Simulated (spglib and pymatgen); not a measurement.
The cell below is in an arbitrary setting: basis, origin, orientation and order of atoms are not standard.

```
CaHo2Se4
1.0
   -1.24964     2.13627     3.27805
   -0.71762    -3.61907     7.23156
    4.87351     7.65956     2.01282
Ca Ho Se
1 2 4
Direct
  0.54424   0.61806   0.37750
  0.04424   0.11806   0.87750
  0.04424   0.61806   0.87750
  0.78370   0.61894   0.63716
  0.30478   0.61718   0.11784
  0.76397   0.12830   0.64753
  0.32451   0.10782   0.10747
```

**Question.** What is the symmetry of this crystal? Give space group, standard cell and sites.

**Answer.** Monoclinic, point group 2/m, Pearson symbol mP7; the primitive cell holds 7 atoms. Sites, in one of the equivalent choices of origin:

Space group P2/m (No. 10); a = 7.003 Å, b = 4.107 Å, c = 7.181 Å, α = γ = 90.00°, β = 107.96°

```csv
atom,site,symmetry,x,y,z
Ca,1f,2/m,0.0000,0.5000,0.5000
Ho,1a,2/m,0.0000,0.0000,0.0000
Ho,1e,2/m,0.5000,0.5000,0.0000
Se,2n,m,0.2402,0.5000,0.2300
Se,2m,m,0.7412,0.0000,0.2403
```

The structure is the DFT-relaxed one (GGA, GGA+U or r2SCAN) of Materials Project entry mp-675701. Analysis: spglib and pymatgen, 0.01 Å.
